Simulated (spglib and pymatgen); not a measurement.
```cif
data_H8Yb4
_chemical_formula_sum 'Yb4 H8'
_space_group_name_H-M_alt 'Pnma'
_space_group_IT_number 62
_space_group_name_Hall '-P 2ac 2n'
_cell_length_a 5.77732
_cell_length_b 3.54151
_cell_length_c 6.70669
_cell_angle_alpha 90.000
_cell_angle_beta 90.000
_cell_angle_gamma 90.000
loop_
_atom_site_label
_atom_site_type_symbol
_atom_site_symmetry_multiplicity
_atom_site_Wyckoff_symbol
_atom_site_fract_x
_atom_site_fract_y
_atom_site_fract_z
_atom_site_occupancy
Yb1 Yb 4 c 0.23941 0.75000 0.38841 1
H1 H 4 c 0.14757 0.25000 0.57157 1
H2 H 4 c 0.02705 0.25000 0.18270 1
```

Do the factor-group analysis of the Γ-point phonons.

Point group mmm, 12 atoms in the primitive cell, 36 modes. Γ = 6Ag + 3B1g + 6B2g + 3B3g + 3Au + 6B1u + 3B2u + 6B3u. Acoustic: B1u + B2u + B3u. IR active: 5B1u + 2B2u + 5B3u. Raman active: 6Ag + 3B1g + 6B2g + 3B3g. Silent: 3Au. (Labels as in phonopy's character tables, standard setting.)

The structure is the DFT-relaxed one (GGA, GGA+U or r2SCAN) of Materials Project entry mp-864603. Analysis: spglib and pymatgen, 0.01 Å.
